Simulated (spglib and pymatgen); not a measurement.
Simulated powder pattern, Cu Kα1, λ = 1.54056 Å (kinematic, ideal powder, no thermal factors, no anomalous dispersion; the 14 strongest lines at most, above 1 %, up to 2θ = 90°):

```tsv
2θ (°)	I/Imax (%)
17.84	46
25.05	100
31.93	42
32.40	41
35.93	27
36.71	14
36.92	16
45.03	13
45.75	14
47.79	36
54.66	13
58.63	13
58.93	13
59.57	12
```

Pick the candidate that matches the pattern.
A. ZrTiFe4, P-3m1 (No. 164), a = b = 4.9119 Å, c = 7.9367 Å, α = β = 90.00°, γ = 120.00°
B. TiFe2O5, C2/m (No. 12), a = 22.3139 Å, b = 3.8031 Å, c = 9.9370 Å, α = γ = 90.00°, β = 115.55°
C. Ti3(BiO3)4, Aea2 (No. 41), a = 33.5080 Å, b = 5.5156 Å, c = 5.4283 Å, α = β = γ = 90.00°
D. Ti3FeS6, R-3, hexagonal axes (No. 148), a = b = 5.9667 Å, c = 17.1277 Å, α = β = 90.00°, γ = 120.00°

B, TiFe2O5, C2/m (No. 12), a = 22.3139 Å, b = 3.8031 Å, c = 9.9370 Å, α = γ = 90.00°, β = 115.55°

Other candidates: ZrTiFe4, DFT-relaxed, Materials Project mp-1215291; Ti3(BiO3)4, DFT-relaxed, Materials Project mp-622198; Ti3FeS6, DFT-relaxed, Materials Project mp-1217178.

Coordinates from mp-559280 of the Materials Project (computed, not measured). (spglib and pymatgen; tolerance 0.01 Å.)
